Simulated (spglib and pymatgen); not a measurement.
LaS₂: one structure

An unreduced description of a crystal follows.

```cif
data_La4S8
_chemical_formula_sum 'La4 S8'
_space_group_name_H-M_alt 'P 1'
_space_group_IT_number 1
_cell_length_a 5.72238
_cell_length_b 8.31769
_cell_length_c 5.72239
_cell_angle_alpha 90.000
_cell_angle_beta 90.000
_cell_angle_gamma 90.000
loop_
_space_group_symop_operation_xyz
  'x, y, z'
loop_
_atom_site_label
_atom_site_type_symbol
_atom_site_fract_x
_atom_site_fract_y
_atom_site_fract_z
_atom_site_occupancy
La1 La 0.41999 0.93436 0.52261 1
La2 La 0.91999 0.93436 0.02261 1
La3 La 0.41999 0.48590 0.02261 1
La4 La 0.91999 0.48590 0.52261 1
S1 S 0.91999 0.84616 0.52261 1
S2 S 0.16999 0.21013 0.27261 1
S3 S 0.66999 0.21013 0.77261 1
S4 S 0.66999 0.21013 0.27261 1
S5 S 0.41999 0.84616 0.02261 1
S6 S 0.16999 0.21013 0.77261 1
S7 S 0.41999 0.57410 0.52261 1
S8 S 0.91999 0.57410 0.02261 1
```

Task: Find the space group, the conventional cell and the occupied Wyckoff positions.

Result: Tetragonal, point group 4/mmm, Pearson symbol tP6; the primitive cell holds 6 atoms. Sites, in one of the equivalent choices of origin:

Space group P4/nmm, origin choice 1 (No. 129); a = b = 4.0463 Å, c = 8.3177 Å, α = β = γ = 90.00°

```
atom  site  symmetry       x       y       z
----  ----  --------  ------  ------  ------
La      2c       4mm  0.5000  0.0000  0.2758
S       2c       4mm  0.0000  0.5000  0.3640
S       2a      -4m2  0.0000  0.0000  0.0000
```

The structure is the DFT-relaxed one (GGA, GGA+U or r2SCAN) of Materials Project entry mp-1018751. (spglib and pymatgen; tolerance 0.01 Å.)
